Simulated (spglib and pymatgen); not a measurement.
Space group Pbcn (No. 60); a = 13.592 Å, b = 5.568 Å, c = 4.805 Å, α = 90.00°, β = 90.00°, γ = 90.00°

| atom | site | symmetry | x | y | z |
|---|---|---|---|---|---|
| Mg | 4c | .2. | 0.0000 | 0.1836 | 0.2500 |
| V | 8d | 1 | 0.3374 | 0.1836 | 0.2427 |
| O | 8d | 1 | 0.0988 | 0.4011 | 0.0482 |
| O | 8d | 1 | 0.0834 | 0.1203 | 0.6012 |
| O | 8d | 1 | 0.2460 | 0.3625 | 0.4015 |

### Question
How many optical modes are there at Γ, of which symmetry, and which show in IR and Raman spectra?

### Answer
Point group mmm, 36 atoms in the primitive cell, 108 modes. Γ = 13Ag + 14B1g + 13B2g + 14B3g + 13Au + 14B1u + 13B2u + 14B3u. Acoustic: B1u + B2u + B3u. IR active: 13B1u + 12B2u + 13B3u. Raman active: 13Ag + 14B1g + 13B2g + 14B3g. Silent: 13Au. (Labels as in phonopy's character tables, standard setting.)

The structure is the DFT-relaxed one (GGA, GGA+U or r2SCAN) of Materials Project entry mp-1196870. Worked out with spglib and pymatgen to 0.01 Å.
